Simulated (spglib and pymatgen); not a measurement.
Space group P4/mnc (No. 128); a = 8.513 Å, b = 8.513 Å, c = 9.271 Å, α = 90.00°, β = 90.00°, γ = 90.00°

```
atom  site  symmetry       x       y       z
----  ----  --------  ------  ------  ------
Tl      8h       m..  0.3889  0.1758  0.0000
Tl      4e       4..  0.0000  0.0000  0.1943
S       2b     4/m..  0.0000  0.0000  0.5000
Cl      8g       ..2  0.1722  0.3278  0.2500
```

In the conventional cell, repeated periodically, the S atom at (0.0000, 0.0000, 0.5000) of the first cell is replaced by Sc; no atom relaxes.

Task: Give the symmetry of the changed crystal and its independent sites.

Result: Tetragonal, point group 4/m (order 8, from 16), Pearson symbol tP22. Geometry alone; nothing is said of energy. Sites in one of the equivalent settings:

Space group P4/m (No. 83); a = 8.5128 Å, b = 8.5128 Å, c = 9.2712 Å, α = 90.00°, β = 90.00°, γ = 90.00°

```
atom  site  symmetry       x       y       z
----  ----  --------  ------  ------  ------
Tl      4k       m..  0.3242  0.1111  0.5000
Tl      4j       m..  0.3889  0.1758  0.0000
Tl      2g       4..  0.0000  0.0000  0.1943
Tl      2h       4..  0.5000  0.5000  0.3057
Sc      1b     4/m..  0.0000  0.0000  0.5000
S       1c     4/m..  0.5000  0.5000  0.0000
Cl      8l         1  0.1722  0.3278  0.2500
```

Coordinates from mp-28242 of the Materials Project (computed, not measured). Worked out with spglib and pymatgen to 0.01 Å.
